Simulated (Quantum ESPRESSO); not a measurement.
Electric field gradients in Ba3SrO4 (changed cell)

```
CELL_PARAMETERS angstrom
      5.51931     0.00000     0.00000
      0.00000     5.51931     0.00000
      0.00000     0.00000     5.51931
ATOMIC_POSITIONS crystal
  Sr 0.00000 0.00000 0.00000
  O  0.50000 0.00000 0.00000
  Ba 0.00000 0.50000 0.50000
  O  0.50000 0.50000 0.50000
  Ba 0.50000 0.00000 0.50000
  O  0.00000 0.00000 0.50000
  Ba 0.50000 0.50000 0.00000
  O  0.00000 0.50000 0.00000
```
The cell was made here from a computed Materials Project entry: one of 4 Ba replaced by Sr, cell and atoms relaxed (PBE without dispersion, pw.x of a modified build of Quantum ESPRESSO, symmetry kept). The parent is BaO in Fm-3m. The swapped cell is a model, not a known phase. Stability against distortions was not tested.

Computed: field gradients by a PBE PAW density (pw.x of Quantum ESPRESSO, JTH datasets) with the all-electron reconstruction of Petrilli and co-workers, 22.5 Ha, k-mesh 4×4×4 through Γ.

```json
[
 {"site": "Sr (atom 1)", "site symmetry": "m-3m", "Vzz (a.u.)": "0", "η_Q": "–", "∣C_Q∣ (MHz)": "0 (⁸⁷Sr)"},
 {"site": "O1 (atoms 2, 6, 8)", "site symmetry": "4/mmm", "Vzz (a.u.)": "0.293", "η_Q": "0.00", "∣C_Q∣ (MHz)": "1.76 (¹⁷O)"},
 {"site": "Ba (atoms 3, 5, 7)", "site symmetry": "4/mmm", "Vzz (a.u.)": "-0.031", "η_Q": "0.00", "∣C_Q∣ (MHz)": "1.76 (¹³⁷Ba)"},
 {"site": "O2 (atom 4)", "site symmetry": "m-3m", "Vzz (a.u.)": "0", "η_Q": "–", "∣C_Q∣ (MHz)": "0 (¹⁷O)"}
]
```

Quadrupole moments taken as inputs (sizes, barn, from the tables of PySCF and pymatgen): ⁸⁷Sr 0.305, ¹⁷O 0.0256, ¹³⁷Ba 0.245.

Convention: |Vzz| is the largest principal value, η_Q = (Vxx − Vyy)/Vzz, |C_Q| = |eQVzz/h|. Cores are frozen. Against all-electron runs on small test molecules, this scheme's |Vzz| missed by −2 to +6 % on O. Ba had no test against all-electron runs. Spin–orbit coupling is left out, a limit on Ba.
